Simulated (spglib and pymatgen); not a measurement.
**Nd$_{3}$Sm: a form to analyse**

```
Nd3Sm
1.0
    5.19127     0.00000     0.00000
    0.00000     5.19127     0.00000
    0.00000     0.00000     5.19127
Nd Sm
3 1
Cartesian
  0.00000   2.59563   2.59563
  2.59563   0.00000   2.59563
  2.59563   2.59563   0.00000
  0.00000   0.00000   0.00000
```

**Question.** Give the reciprocal lattice vectors (with 2π) and the volume of the Brillouin zone.

**Answer.** rows in 1/Å:
```
1.2103  0.0000  0.0000
0.0000  1.2103  0.0000
0.0000  0.0000  1.2103
```

Zone volume 1.773 Å⁻³.

**Question.** How many irreducible k-points remain of a Γ-centred 9×9×9 mesh, with time reversal?

**Answer.** 35 of 729.

Coordinates from mp-974066 of the Materials Project (computed, not measured). Worked out with spglib and pymatgen to 0.01 Å.
